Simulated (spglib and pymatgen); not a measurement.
# Y$_{2}$InCl$_{7}$ structure problem

Y₂InCl₇: orthorhombic, a = 12.7922 Å, b = 6.9235 Å, c = 12.6528 Å, α = 90.00°, β = 90.00°, γ = 90.00°.

### Question
Compute d for (332) and (-1 2 1) and their interplanar angle.

### Answer
d(332) = 1.933 Å, d(-1 2 1) = 3.231 Å, angle between normals 41.8°; both lie in the zone [-1 -5 9].

### Question
Compute d for (1 0 -1) and (123) and their interplanar angle.

### Answer
d(1 0 -1) = 8.996 Å, d(123) = 2.619 Å, angle between normals 107.3°; both lie in the zone [1 -2 1].

### Question
Give the spacings of the planes (0 3 -2) and (3 3 -1) and the angle between them.

### Answer
d(0 3 -2) = 2.168 Å, d(3 3 -1) = 2.004 Å, angle between normals 29.5°; both lie in the zone [1 -2 -3].

Structure: Materials Project mp-29304, relaxed with DFT. Analysis: spglib and pymatgen, 0.01 Å.
